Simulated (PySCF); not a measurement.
Gas-phase reaction: 2 GaI + Ga2H6 = 4 GaH + 2 HI

Method: PySCF energies plus ideal-gas RRHO corrections (1 bar). † marks an energy on the PBE0/def2-TZVP geometry and frequencies; other levels use their own. MP2 freezes the core. All species are closed-shell singlets. I: scalar-relativistic def2 core potential, no spin-orbit coupling. Ga: all electrons, no relativistic terms. Ga2H6, GaH: computed as isolated molecules; such fragments, hydroxides, amides, oligomers or adducts are transient or little studied in the gas. MP2 isn't extrapolated to the basis-set limit.

```tsv
level	ΔH°(298 K), kJ
BLYP/def2-TZVP†	567
HF/def2-TZVP†	…
M06-2X/def2-TZVP†	672
MP2/def2-SVP†	…
MP2/def2-TZVPP†	716
PBE/def2-SVP	…
LDA/def2-TZVP†	770
ωB97M-V/def2-TZVP†	…
```

Problem. Some entries are withheld; supply them.

Solution. 
- HF/def2-TZVP†, ΔH°(298 K), kJ: 580
- MP2/def2-SVP†, ΔH°(298 K), kJ: 690
- PBE/def2-SVP, ΔH°(298 K), kJ: 667
- ωB97M-V/def2-TZVP†, ΔH°(298 K), kJ: 641
